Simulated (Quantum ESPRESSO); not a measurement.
Output of a Quantum ESPRESSO run (abridged):

```
     G-vector sticks info
     --------------------
     sticks:   dense  smooth     PW     G-vecs:    dense   smooth      PW
     Sum         845     673    197                18037    13037    2109

     bravais-lattice index     =            1
     lattice parameter (alat)  =       7.2348  a.u.
     unit-cell volume          =     378.6829 (a.u.)^3
     number of atoms/cell      =            2
     number of atomic types    =            2
     number of electrons       =        20.00
     number of Kohn-Sham states=           14
     kinetic-energy cutoff     =      40.0000  Ry
     charge density cutoff     =     200.0000  Ry
     scf convergence threshold =      1.0E-11
     mixing beta               =       0.4000
     number of iterations used =            8  plain     mixing
     Exchange-correlation=  SLA  PZ   NOGX NOGC
                           (   1   1   0   0   0   0   0)

     crystal axes: (cart. coord. in units of alat)
               a(1) = (   1.000000   0.000000   0.000000 )
               a(2) = (   0.000000   1.000000   0.000000 )
               a(3) = (   0.000000   0.000000   1.000000 )

     reciprocal axes: (cart. coord. in units 2 pi/alat)
               b(1) = (  1.000000  0.000000  0.000000 )
               b(2) = (  0.000000  1.000000  0.000000 )
               b(3) = (  0.000000  0.000000  1.000000 )

     ./tl_lda_v1.2.uspp.F.UPF
     Pseudo is Ultrasoft + core correction, Zval = 13.0
     Using radial grid of  899 points,  6 beta functions with:
     Q(r) pseudized with  6 coefficients,  rinner =    1.100   1.100   1.100
                                                       1.100   1.100

     ./cl_lda_v1.4.uspp.F.UPF
     Pseudo is Ultrasoft + core correction, Zval =  7.0
     Using radial grid of  909 points,  6 beta functions with:
     Q(r) pseudized with  8 coefficients,  rinner =    1.300   1.300   1.300
                                                       1.300   1.300

     atomic species   valence    mass     pseudopotential
     Tl               13.00   204.38000     Tl( 1.00)
     Cl                7.00    35.45000     Cl( 1.00)

     48 Sym. Ops., with inversion, found

   Cartesian axes

     site n.     atom                  positions (alat units)
         1        Tl     tau(   1) = (   0.0000000   0.0000000   0.0000000  )
         2        Cl     tau(   2) = (   0.5000000   0.5000000   0.5000000  )

     number of k points=    20  Fermi-Dirac smearing, width (Ry)=  0.0037
                       cart. coord. in units 2pi/alat
        k(    1) = (   0.0000000   0.0000000   0.0000000), wk =   0.0058309
        k(    2) = (   0.0000000   0.0000000   0.1428571), wk =   0.0349854
        k(    3) = (   0.0000000   0.0000000   0.2857143), wk =   0.0349854
   [... 17 lines left out ...]

     Dense  grid:    18037 G-vectors     FFT dimensions: (  36,  36,  36)

     Smooth grid:    13037 G-vectors     FFT dimensions: (  30,  30,  30)

     Initial potential from superposition of free atoms

     starting charge      19.9966, renormalised to      20.0000

     negative rho (up, down):  6.656E-02 0.000E+00

     Self-consistent Calculation

     iteration #  1     ecut=    40.00 Ry     beta= 0.40
     Davidson diagonalization with overlap
     ethr =  1.00E-02,  avg # of iterations =  5.5

     Threshold (ethr) on eigenvalues was too large:
     Diagonalizing with lowered threshold

     Davidson diagonalization with overlap
     ethr =  3.73E-04,  avg # of iterations =  3.4

     negative rho (up, down):  6.662E-02 0.000E+00

     total energy              =    -178.26680086 Ry
     estimated scf accuracy    <       0.07360249 Ry

     iteration #  2     ecut=    40.00 Ry     beta= 0.40
     Davidson diagonalization with overlap
     ethr =  3.68E-04,  avg # of iterations =  2.0

     negative rho (up, down):  6.628E-02 0.000E+00

     total energy              =    -178.28062476 Ry
     estimated scf accuracy    <       0.00306323 Ry

     iteration #  3     ecut=    40.00 Ry     beta= 0.40
     Davidson diagonalization with overlap
     ethr =  1.53E-05,  avg # of iterations =  4.0

     negative rho (up, down):  6.581E-02 0.000E+00

     total energy              =    -178.28053237 Ry
     estimated scf accuracy    <       0.00100616 Ry

   [... 8 blocks of this kind left out ...]

     iteration # 12     ecut=    40.00 Ry     beta= 0.40
     Davidson diagonalization with overlap
     ethr =  1.05E-12,  avg # of iterations =  2.0

     negative rho (up, down):  6.563E-02 0.000E+00

     total energy              =    -178.28066282 Ry
     estimated scf accuracy    <          2.0E-11 Ry

     iteration # 13     ecut=    40.00 Ry     beta= 0.40
     Davidson diagonalization with overlap
     ethr =  1.01E-13,  avg # of iterations =  4.1

     negative rho (up, down):  6.563E-02 0.000E+00

     End of self-consistent calculation

          k = 0.0000 0.0000 0.0000 (  1647 PWs)   bands (ev):

    -8.6075  -4.7682  -4.7682  -4.5151  -4.5151  -4.5151   0.3837   3.5729
     3.5729   3.5729  12.7044  12.7680  12.7680  12.7680

          k = 0.0000 0.0000 0.1429 (  1627 PWs)   bands (ev):

    -8.5594  -4.7647  -4.7336  -4.5313  -4.5313  -4.5133   0.2058   3.6539
     3.6539   3.7270  10.9217  12.5230  12.5230  12.8252

   [... 18 blocks of this kind left out ...]

     the Fermi energy is     6.0759 ev

!    total energy              =    -178.28066282 Ry
     estimated scf accuracy    <          5.0E-12 Ry
     smearing contrib. (-TS)   =      -0.00000000 Ry
     internal energy E=F+TS    =    -178.28066282 Ry

     The total energy is F=E-TS. E is the sum of the following terms:
     one-electron contribution =     -29.36238100 Ry
     hartree contribution      =      27.93931014 Ry
     xc contribution           =     -71.18978484 Ry
     ewald contribution        =    -105.66780712 Ry

     convergence has been achieved in  13 iterations

     negative rho (up, down):  6.563E-02 0.000E+00

     Forces acting on atoms (cartesian axes, Ry/au):

     atom    1 type  1   force =     0.00000000    0.00000000    0.00000000
     atom    2 type  2   force =     0.00000000    0.00000000    0.00000000

     Total force =     0.000000     Total SCF correction =     0.000000

     negative rho (up, down):  6.563E-02 0.000E+00
          total   stress  (Ry/bohr**3)                   (kbar)     P=      -39.38
  -0.00026770   0.00000000   0.00000000          -39.38        0.00        0.00
   0.00000000  -0.00026770   0.00000000            0.00      -39.38        0.00
   0.00000000   0.00000000  -0.00026770            0.00        0.00      -39.38

   JOB DONE.
```

Write an input that gives this output.

Other spellings and defaults could give the same log, and not every line can be read from it. The input that was run (DFT, LDA (PZ), plane waves, GBRV 1.5 ultrasoft (LDA) pseudopotentials):

```fortran
&CONTROL
 calculation = 'scf',
 prefix = 'run',
 outdir = './tmp/',
 pseudo_dir = './',
 tprnfor = .true.,
 tstress = .true.,
/
&SYSTEM
 ibrav = 1,
 A = 3.82848000,
 nat = 2,
 ntyp = 2,
 ecutwfc = 40,
 ecutrho = 200,
 occupations = 'smearing',
 smearing = 'fd',
 degauss = 0.0036749,
/
&ELECTRONS
 conv_thr = 1.0e-11,
 mixing_beta = 0.4,
/
ATOMIC_SPECIES
Tl   204.3800  tl_lda_v1.2.uspp.F.UPF
Cl    35.4500  cl_lda_v1.4.uspp.F.UPF
ATOMIC_POSITIONS {angstrom}
Tl    0.00000000    0.00000000    0.00000000
Cl    1.91424000    1.91424000    1.91424000
K_POINTS {automatic}
7 7 7  0 0 0
```

The starting cell has typed, rounded lattice constants, without a prior relaxation at this level. Its lattice was rescaled by up to half a per cent. With a pressure of about -4 GPa the cell is away from its equilibrium volume at this level.
